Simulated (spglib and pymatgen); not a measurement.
Space group R-3, hexagonal axes (No. 148); a = b = 15.1894 Å, c = 9.2224 Å, α = β = 90.00°, γ = 120.00°

```csv
atom,site,symmetry,x,y,z
K,3b,-3.,0.0000,0.0000,0.5000
K,18f,1,0.1141,0.3854,0.0499
Ta,3a,-3.,0.0000,0.0000,0.0000
S,18f,1,0.1596,0.1917,0.2242
O,18f,1,0.4064,0.0735,0.1662
O,18f,1,0.0920,0.2332,0.2189
O,18f,1,0.1135,0.0969,0.1226
O,18f,1,0.1627,0.1527,0.3677
```

Primitive lattice vectors (Å):
```
 7.5947   4.3848   3.0741
-7.5947   4.3848   3.0741
 0.0000  -8.7696   3.0741
```

**Question.** Compute the reciprocal basis b1, b2, b3 (a_i·b_j = 2π δ_ij).

**Answer.** rows in 1/Å:
```
 0.4137   0.2388   0.6813
-0.4137   0.2388   0.6813
 0.0000  -0.4776   0.6813
```

Zone volume 0.4038 Å⁻³.

**Question.** Reduce the Γ-centred 5×5×5 Monkhorst–Pack mesh by symmetry and time reversal: how many points are left?

**Answer.** 23 of 125.

**Question.** Which high-symmetry points and path would a band plot use?

**Answer.** This is not unique; one that fits is the path of Hinuma et al. (seekpath, lattice type hR2): Γ–L, L–T, T–P_0, P_2–Γ, Γ–F.

| point | k1 | k2 | k3 |
|---|---|---|---|
| Γ | 0.0000 | 0.0000 | 0.0000 |
| L | 0.5000 | 0.0000 | 0.0000 |
| T | 0.5000 | -0.5000 | 0.5000 |
| P_0 | 0.2486 | -0.7514 | 0.2486 |
| P_2 | 0.2486 | 0.2486 | 0.2486 |
| F | 0.5000 | -0.5000 | 0.0000 |

Coordinates from mp-17455 of the Materials Project (computed, not measured). (spglib and pymatgen; tolerance 0.01 Å.)
